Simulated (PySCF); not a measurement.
Gas-phase reaction: N₂ + 2 C₃H₆ (propylene) → 2 HCN + C₄H₁₀ (n-butane)

Energies from PySCF (xtb for GFN2), thermal terms from the rigid-rotor harmonic-oscillator model, ideal gas at 1 bar. Table values come from the NASA 1993 polynomials. † marks an energy on the PBE0/def2-TZVP geometry and frequencies; other levels use their own. MP2 freezes the core. 6-31G* has spherical d functions here. All species are closed-shell singlets. MP2 isn't extrapolated to the basis-set limit.

Levels: a) GFN2-xTB; b) HF/6-31G*; c) MP2/def2-SVP†.

**Question.** Order the levels by the distance of their ΔH°(298 K) from the table for this reaction, closest first.

**Answer.** b (-4 kJ), c (-34 kJ), a (-166 kJ)

The table gives 105 kJ. The order holds for this reaction alone, and for the 1993 entries, some of which have been revised since.
